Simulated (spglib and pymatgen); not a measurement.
Space group Cmcm (No. 63); a = 4.5976 Å, b = 15.1927 Å, c = 11.6910 Å, α = 90.00°, β = 90.00°, γ = 90.00°

```csv
atom,site,symmetry,x,y,z
K,4c,m2m,0.0000,0.2495,0.2500
Ca,4a,2/m..,0.0000,0.0000,0.0000
I,8f,m..,0.0000,0.6359,0.0571
I,4c,m2m,0.0000,0.0748,0.7500
```

**Question.** What layers does a cut along (010) meet, and what is the surface unit cell?

**Answer.** Surface mesh 4.598 Å × 11.691 Å, angle 90.0°, area 53.75 Å². The stacking repeats (up to a lateral shift) every 7.596 Å. Layers (atoms within 0.1 Å grouped), per mesh:

```
layer  height (Å)  atoms  formal charge  gap to next (Å)
-----  ----------  -----  -------------  ---------------
1            0.01     K2             +2             1.73
2            1.74     I2             -2             0.93
3            2.67      I             -1             1.14
4            3.81    Ca2             +4             1.14
5            4.94      I             -1             0.93
6            5.87     I2             -2             1.73
```

With formal charges K +1, Ca +2, I -1: every repeat unit of whole layers carries a dipole, Tasker type III (polar); the ideal cut needs charge compensation.

Structure: Materials Project mp-1205722, relaxed with DFT. By spglib and pymatgen, symprec 0.01 Å.
